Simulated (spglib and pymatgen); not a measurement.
```cif
data_Ce4Cl24Cs8K4
_chemical_formula_sum 'K4 Cs8 Ce4 Cl24'
_space_group_name_H-M_alt 'Fm-3m'
_space_group_IT_number 225
_space_group_name_Hall '-F 4 2 3'
_cell_length_a 11.56432
_cell_length_b 11.56432
_cell_length_c 11.56432
_cell_angle_alpha 90.000
_cell_angle_beta 90.000
_cell_angle_gamma 90.000
loop_
_atom_site_label
_atom_site_type_symbol
_atom_site_symmetry_multiplicity
_atom_site_Wyckoff_symbol
_atom_site_fract_x
_atom_site_fract_y
_atom_site_fract_z
_atom_site_occupancy
K1 K 4 b 0.50000 0.50000 0.50000 1
Cs1 Cs 8 c 0.25000 0.25000 0.25000 1
Ce1 Ce 4 a 0.00000 0.00000 0.00000 1
Cl1 Cl 24 e 0.00000 0.00000 0.23776 1
```

**Question.** What layers does a cut along (110) meet, and what is the surface unit cell?

**Answer.** Surface mesh 8.177 Å × 11.564 Å, angle 90.0°, area 94.56 Å². The stacking repeats (up to a lateral shift) every 4.089 Å. Layers (atoms within 0.1 Å grouped), per mesh:

```csv
layer,height (Å),atoms,formal charge,gap to next (Å)
1,0.00,Cl2,-2,0.20
2,0.20,Cl2,-2,1.94
3,2.14,Cs2 Ce Cl2 K,+4,1.94
```

With formal charges Cs +1, K +1, Ce +3, Cl -1: the layers are charged, but a repeat unit that starts at layer 2 has no dipole, Tasker type II (non-polar for that cut).

Structure: Materials Project mp-1112872, relaxed with DFT. Worked out with spglib and pymatgen to 0.01 Å.
